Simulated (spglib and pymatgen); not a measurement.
Simulated powder pattern, Fe Kα, λ = 1.93735 Å (kinematic, ideal powder, no thermal factors, no anomalous dispersion; the 14 strongest lines at most, above 1 %, up to 2θ = 90°):

```json
[
 {"2θ (°)": "22.96", "I/Imax (%)": "52"},
 {"2θ (°)": "29.41", "I/Imax (%)": "100"},
 {"2θ (°)": "37.64", "I/Imax (%)": "56"},
 {"2θ (°)": "48.47", "I/Imax (%)": "26"},
 {"2θ (°)": "48.86", "I/Imax (%)": "25"},
 {"2θ (°)": "56.34", "I/Imax (%)": "7.3"},
 {"2θ (°)": "60.03", "I/Imax (%)": "11"},
 {"2θ (°)": "61.03", "I/Imax (%)": "10.0"},
 {"2θ (°)": "64.82", "I/Imax (%)": "25"},
 {"2θ (°)": "66.10", "I/Imax (%)": "11"},
 {"2θ (°)": "73.96", "I/Imax (%)": "15"},
 {"2θ (°)": "80.89", "I/Imax (%)": "5.6"},
 {"2θ (°)": "87.78", "I/Imax (%)": "24"},
 {"2θ (°)": "88.31", "I/Imax (%)": "5.2"}
]
```

To which candidate does the pattern belong?
A. PbF2, Aea2 (No. 41), a = 6.0241 Å, b = 6.0041 Å, c = 6.0226 Å, α = β = γ = 90.00°
B. Zn3Co, I4/mmm (No. 139), a = b = 3.5872 Å, c = 7.9393 Å, α = β = γ = 90.00°
C. CoF4, I4/mcm (No. 140), a = b = 5.3960 Å, c = 9.7361 Å, α = β = γ = 90.00°
D. Co3H, P6₃/mmc (No. 194), a = b = 2.5167 Å, c = 12.1092 Å, α = β = 90.00°, γ = 120.00°

C, CoF4, I4/mcm (No. 140), a = b = 5.3960 Å, c = 9.7361 Å, α = β = γ = 90.00°

Other candidates: Co3H, DFT-relaxed, Materials Project mp-1025425; Zn3Co, DFT-relaxed, Materials Project mp-971948; PbF2, DFT-relaxed, Materials Project mp-685150.

Structure: Materials Project mp-1397055, relaxed with DFT. By spglib and pymatgen, symprec 0.01 Å.
